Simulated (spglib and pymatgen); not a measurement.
## In2GaAs3 in I-4m2

```cif
data_As6Ga2In4
_chemical_formula_sum 'In4 Ga2 As6'
_space_group_name_H-M_alt 'I-4m2'
_space_group_IT_number 119
_space_group_name_Hall 'I -4 -2'
_cell_length_a 4.28037
_cell_length_b 4.28037
_cell_length_c 18.12013
_cell_angle_alpha 90.000
_cell_angle_beta 90.000
_cell_angle_gamma 90.000
loop_
_atom_site_label
_atom_site_type_symbol
_atom_site_symmetry_multiplicity
_atom_site_Wyckoff_symbol
_atom_site_fract_x
_atom_site_fract_y
_atom_site_fract_z
_atom_site_occupancy
In1 In 4 e 0.00000 0.00000 0.33676 1
Ga1 Ga 2 a 0.00000 0.00000 0.00000 1
As1 As 2 d 0.50000 0.00000 0.25000 1
As2 As 4 f 0.00000 0.50000 0.07547 1
```

**Question.** What layers does a cut along (001) meet, and what is the surface unit cell?

**Answer.** Surface mesh 4.280 Å × 4.280 Å, angle 90.0°, area 18.32 Å². The stacking repeats (up to a lateral shift) every 9.060 Å. Layers (atoms within 0.1 Å grouped), per mesh:

```
layer  height (Å)  atoms  gap to next (Å)
-----  ----------  -----  ---------------
1            0.00     As             1.37
2            1.37     Ga             1.37
3            2.74     As             1.59
4            4.33     In             1.57
5            5.90     As             1.57
6            7.47     In             1.59
```

Structure: Materials Project mp-1223859, relaxed with DFT. By spglib and pymatgen, symprec 0.01 Å.
